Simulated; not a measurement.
SiC (hypothetical free-standing honeycomb sheet), cut as armchair ribbon, 0.31 nm wide, H-ended edges; geometry relaxed with PBE. The relaxation kept the symmetry of its start, so a lower minimum of less symmetry isn't excluded. With PBE the gap on the k-mesh of the run is 2.38 eV. k-points: Γ-centred 1×1×5 mesh; occupations: Fermi-Dirac, 0.020 eV; spin polarisation not allowed. No spin-orbit coupling.

**Question.** What gap does HSE06 give on the same geometry and mesh?

**Answer.** 3.17 eV, wider by 0.79 eV.
